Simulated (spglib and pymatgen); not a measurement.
Simulated powder pattern, Fe Kα, λ = 1.93735 Å (kinematic, ideal powder, no thermal factors, no anomalous dispersion; the 14 strongest lines at most, above 1 %, up to 2θ = 90°):

| 2θ (°) | I/Imax (%) |
|---|---|
| 22.58 | 1.6 |
| 26.13 | 4.3 |
| 37.28 | 100 |
| 53.75 | 27 |
| 60.72 | 1.8 |
| 67.23 | 39 |
| 79.48 | 18 |

Question: To which candidate does the pattern belong?
A) Ba2SmReO6, Fm-3m (No. 225), a = b = c = 8.5715 Å, α = β = γ = 90.00°
B) Ba2ScReO6, Fm-3m (No. 225), a = b = c = 8.2056 Å, α = β = γ = 90.00°
C) BaSm2NiO5, Immm (No. 71), a = 3.8395 Å, b = 5.9214 Å, c = 11.6837 Å, α = β = γ = 90.00°
D) Ba2GdReO6, Fm-3m (No. 225), a = b = c = 8.5176 Å, α = β = γ = 90.00°

Answer: A, Ba2SmReO6, Fm-3m (No. 225), a = b = c = 8.5715 Å, α = β = γ = 90.00°

Other candidates: BaSm2NiO5, DFT-relaxed, Materials Project mp-19199; Ba2GdReO6, DFT-relaxed, Materials Project mp-1207285; Ba2ScReO6, DFT-relaxed, Materials Project mp-1206861.

Coordinates from mp-13929 of the Materials Project (computed, not measured). By spglib and pymatgen, symprec 0.01 Å.
